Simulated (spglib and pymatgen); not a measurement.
Fe₃BO₆: one structure

```cif
data_B4Fe12O24
_chemical_formula_sum 'Fe12 B4 O24'
_space_group_name_H-M_alt 'Pnma'
_space_group_IT_number 62
_space_group_name_Hall '-P 2ac 2n'
_cell_length_a 10.09320
_cell_length_b 8.59569
_cell_length_c 4.46920
_cell_angle_alpha 90.000
_cell_angle_beta 90.000
_cell_angle_gamma 90.000
loop_
_atom_site_label
_atom_site_type_symbol
_atom_site_symmetry_multiplicity
_atom_site_Wyckoff_symbol
_atom_site_fract_x
_atom_site_fract_y
_atom_site_fract_z
_atom_site_occupancy
Fe1 Fe 4 c 0.08880 0.75000 0.48312 1
Fe2 Fe 8 d 0.12910 0.06577 0.97683 1
B1 B 4 c 0.21692 0.25000 0.41039 1
O1 O 4 c 0.08156 0.25000 0.27513 1
O2 O 8 d 0.03567 0.58113 0.23547 1
O3 O 4 c 0.21819 0.25000 0.73267 1
O4 O 8 d 0.28499 0.11303 0.26638 1
```

Compute the powder pattern for Co Kα radiation (λ = 1.79026 Å).

Simulated powder pattern, Co Kα, λ = 1.79026 Å (kinematic, ideal powder, no thermal factors, no anomalous dispersion; the 30 strongest lines at most, above 1 %, up to 2θ = 90°):

| 2θ (°) | d (Å) | I/Imax (%) | hkl |
|---|---|---|---|
| 25.31 | 4.087 | 8.8 | (101) |
| 28.07 | 3.691 | 40 | (111) |
| 35.19 | 2.961 | 100 | (121) |
| 38.90 | 2.688 | 19 | (301) |
| 40.84 | 2.565 | 48 | (311) |
| 41.56 | 2.523 | 14 | (400) |
| 42.11 | 2.492 | 33 | (230) |
| 43.40 | 2.421 | 5.8 | (410) |
| 44.86 | 2.346 | 12 | (131) |
| 46.26 | 2.279 | 18 | (321) |
| 47.23 | 2.235 | 5.7 | (002) |
| 48.08 | 2.197 | 10 | (401) |
| 48.57 | 2.176 | 15 | (231) |
| 56.15 | 1.902 | 8.0 | (141) |
| 58.04 | 1.845 | 3.4 | (222) |
| 63.91 | 1.691 | 13 | (521) |
| 64.70 | 1.673 | 23 | (402) |
| 65.11 | 1.664 | 50 | (232) |
| 66.07 | 1.642 | 4.1 | (412) |
| 68.79 | 1.585 | 11 | (151) |
| 69.70 | 1.566 | 4.6 | (620) |
| 70.65 | 1.548 | 11 | (531) |
| 76.08 | 1.453 | 4.5 | (113) |
| 76.20 | 1.451 | 15 | (630) |
| 76.35 | 1.448 | 13 | (351) |
| 77.34 | 1.433 | 9.7 | (060) |
| 79.90 | 1.394 | 5.3 | (123) |
| 81.43 | 1.372 | 7.0 | (701) |
| 83.42 | 1.345 | 4.4 | (313) |
| 88.87 | 1.279 | 3.1 | (233) |

Structure: Materials Project mp-22774, relaxed with DFT. Analysis: spglib and pymatgen, 0.01 Å.
